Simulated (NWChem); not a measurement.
Two isomers of C2H5FSi, each optimised at PBE-D3(BJ)/def2-SVP with NWChem. Flexible species stand in one conformer each, which need not be the lowest. 

A: C=C[SiH2]F
B: C=C(F)[SiH3]

Which is lower in energy, by how much, and how do their other properties compare?

A is lower by 39.6 kcal/mol in electronic energy; with zero-point energies, B − A = 37.6 kcal/mol.
```csv
,A,B
highest occupied level (eV),-6.90,-6.39
orbital gap (eV),5.35,5.11
dipole (D),1.53,1.10
highest harmonic frequency (cm⁻¹),3151,3201
zero-point energy (kcal/mol),37.9,36.0
```
